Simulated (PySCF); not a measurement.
Gas-phase reaction: B2H6 + CH2FCF3 ⇌ 2 BH2F + CH3CHF2

Method: PySCF energies plus ideal-gas RRHO corrections (1 bar). † marks an energy on the PBE0/def2-TZVP geometry and frequencies; other levels use their own. CCSD(T) freezes the core. 6-31G* has spherical d functions here. All species are closed-shell singlets. BH2F: computed as isolated molecules; such fragments, hydroxides, amides, oligomers or adducts are transient or little studied in the gas. CCSD(T) isn't extrapolated to the basis-set limit.

CCSD(T)/def2-TZVPP† gives ΔH°(298 K) = -250 kJ.

### Question
What do r2SCAN/def2-TZVP†, HF/6-31G*, ωB97X-V/def2-TZVP† give?

### Answer
r2SCAN/def2-TZVP†: -220 kJ; HF/6-31G*: -310 kJ; ωB97X-V/def2-TZVP†: -232 kJ. For scale, ΔH°(298 K) is -250 kJ at this level, -238 kJ at ωB97M-V/def2-TZVP†, and runs from -321 to -151 kJ over the 20 levels computed.
